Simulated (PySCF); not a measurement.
PySCF job for FSi, SMILES F[Si] (connectivity only; charge and spin as stated), charge +1, multiplicity 1, SMD-M06-2X/6-31G*. The structure is a stationary point at B3LYP-D3(BJ)/def2-TZVPD.

```python
import numpy as np
from pyscf import gto, scf, dft
from pyscf.solvent import smd

mol = gto.M(
    atom='''
    Si    0.00000000    0.00000000   -0.60358679
    F     0.00000000    0.00000000    0.93891279
    ''',
    basis='6-31G*',
    charge=1,
    spin=0,
    max_memory=1600,
    verbose=3,
)
mf = dft.RKS(mol, xc='m06-2x').density_fit(auxbasis='def2-universal-jkfit')
mf.grids.level = 4
mf.conv_tol = 1e-9
mf.max_cycle = 100
mf.kernel()
res = {}
for name in ['water', 'cyclohexanone', 'methanol']:
    s = mf.SMD()
    s.with_solvent.solvent, s.with_solvent.sasa_ng = name, 302
    s.kernel(mf.make_rdm1())
    res[name] = (s.e_tot, s.with_solvent.get_cds(), s.dip_moment(), s.mo_energy, s.converged)
    print(f'SMD {name}: dG(solv) = {(s.e_tot - mf.e_tot) * 627.509474:.3f} kcal/mol, of which CDS {res[name][1] * 627.509474:.3f}')
```

It prints:

```
converged SCF energy = -388.959804497262
converged SCF energy = -389.066341040267

WARN: System has nonzero charge 1; the dipole moment is origin-dependent.
Location of origin: [0. 0. 0.]

Dipole moment(X, Y, Z, Debye):  0.00000, -0.00000, -3.56952
SMD water: dG(solv) = -66.853 kcal/mol, of which CDS 0.785
converged SCF energy = -389.062242172529

WARN: System has nonzero charge 1; the dipole moment is origin-dependent.
Location of origin: [0. 0. 0.]

Dipole moment(X, Y, Z, Debye):  0.00000, -0.00000, -3.55298
SMD cyclohexanone: dG(solv) = -64.281 kcal/mol, of which CDS -0.215
converged SCF energy = -389.066577702481

WARN: System has nonzero charge 1; the dipole moment is origin-dependent.
Location of origin: [0. 0. 0.]

Dipole moment(X, Y, Z, Debye):  0.00000, -0.00000, -3.56364
SMD methanol: dG(solv) = -67.001 kcal/mol, of which CDS -0.612
```

The calculation finished and met its thresholds.

Cost: very roughly 6 core-seconds.
